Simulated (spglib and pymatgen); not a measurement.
Space group I222 (No. 23); a = 9.287 Å, b = 10.351 Å, c = 19.332 Å, α = β = γ = 90.00°

```csv
atom,site,symmetry,x,y,z
Rb,4j,..2,0.0000,0.5000,0.2467
Rb,4i,..2,0.0000,0.0000,0.2127
Rb,8k,1,0.3666,0.2381,0.0800
Nd,2d,222,0.0000,0.5000,0.0000
As,8k,1,0.2957,0.2328,0.3768
S,8k,1,0.2120,0.0687,0.4352
S,8k,1,0.7046,0.0890,0.0810
S,8k,1,0.2442,0.2358,0.2667
S,8k,1,0.0285,0.2899,0.1058
```

Task: Which reflections appear in the electron diffraction pattern down [101]?

Result: one of each Friedel pair, out to 0.52 1/Å (kinematic intensities, thin crystal, no double diffraction; above 0.5 % of the strongest):

```json
[
 {"hkl": "1 0 -1", "g (1/Å)": "0.119", "d (Å)": "8.371", "I (%)": "1.4"},
 {"hkl": "020", "g (1/Å)": "0.193", "d (Å)": "5.176", "I (%)": "15"},
 {"hkl": "1 2 -1", "g (1/Å)": "0.227", "d (Å)": "4.402", "I (%)": "2.5"},
 {"hkl": "1 -2 -1", "g (1/Å)": "0.227", "d (Å)": "4.402", "I (%)": "2.5"},
 {"hkl": "2 0 -2", "g (1/Å)": "0.239", "d (Å)": "4.186", "I (%)": "4.6"},
 {"hkl": "2 2 -2", "g (1/Å)": "0.307", "d (Å)": "3.255", "I (%)": "29"},
 {"hkl": "2 -2 -2", "g (1/Å)": "0.307", "d (Å)": "3.255", "I (%)": "29"},
 {"hkl": "3 0 -3", "g (1/Å)": "0.358", "d (Å)": "2.790", "I (%)": "1.7"},
 {"hkl": "040", "g (1/Å)": "0.386", "d (Å)": "2.588", "I (%)": "100"},
 {"hkl": "1 4 -1", "g (1/Å)": "0.404", "d (Å)": "2.472", "I (%)": "3.5"},
 {"hkl": "1 -4 -1", "g (1/Å)": "0.404", "d (Å)": "2.472", "I (%)": "3.5"},
 {"hkl": "2 4 -2", "g (1/Å)": "0.454", "d (Å)": "2.201", "I (%)": "0.7"},
 {"hkl": "2 -4 -2", "g (1/Å)": "0.454", "d (Å)": "2.201", "I (%)": "0.7"},
 {"hkl": "4 0 -4", "g (1/Å)": "0.478", "d (Å)": "2.093", "I (%)": "8.3"},
 {"hkl": "4 2 -4", "g (1/Å)": "0.515", "d (Å)": "1.940", "I (%)": "3.5"},
 {"hkl": "4 -2 -4", "g (1/Å)": "0.515", "d (Å)": "1.940", "I (%)": "3.5"}
]
```

Structure: Materials Project mp-1219658, relaxed with DFT. Worked out with spglib and pymatgen to 0.01 Å.
